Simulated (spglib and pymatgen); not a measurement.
An unreduced description of a crystal follows.

```yaml
crystal:
  lattice:
    - [5.80827, -2.20920, 1.99284]
    - [-9.55274, -2.36804, 3.84647]
    - [-0.10922, 4.85098, -15.67455]
  atoms:
    - { symbol: As, position: [0.37905, 0.09791, 0.23947] }
    - { symbol: As, position: [0.34879, 0.41107, 0.89605] }
    - { symbol: As, position: [0.65271, 0.41107, 0.69997] }
    - { symbol: As, position: [0.68297, 0.09791, 0.04339] }
    - { symbol: Cs, position: [0.55959, 0.75449, 0.76343] }
    - { symbol: Cs, position: [0.85185, 0.75449, 0.55569] }
    - { symbol: Cs, position: [0.17991, 0.75449, 0.38375] }
    - { symbol: Cs, position: [0.47217, 0.75449, 0.17601] }
    - { symbol: Pt, position: [0.51588, 0.75449, 0.96972] }
    - { symbol: Pt, position: [0.01588, 0.75449, 0.96972] }
```

Problem. What is the symmetry of this crystal? Give space group, standard cell and sites.

Solution. Orthorhombic, point group mmm, Pearson symbol oS20; the primitive cell holds 10 atoms. Sites, in one of the equivalent choices of origin:

Space group Cmcm (No. 63); a = 7.0450 Å, b = 15.0548 Å, c = 6.5259 Å, α = β = γ = 90.00°

| atom | site | symmetry | x | y | z |
|---|---|---|---|---|---|
| Cs | 4c | m2m | 0.0000 | 0.2063 | 0.7500 |
| Cs | 4c | m2m | 0.0000 | 0.4140 | 0.2500 |
| As | 8g | ..m | 0.1717 | 0.0980 | 0.2500 |
| Pt | 4a | 2/m.. | 0.0000 | 0.0000 | 0.0000 |

Coordinates from mp-1206558 of the Materials Project (computed, not measured). Worked out with spglib and pymatgen to 0.01 Å.
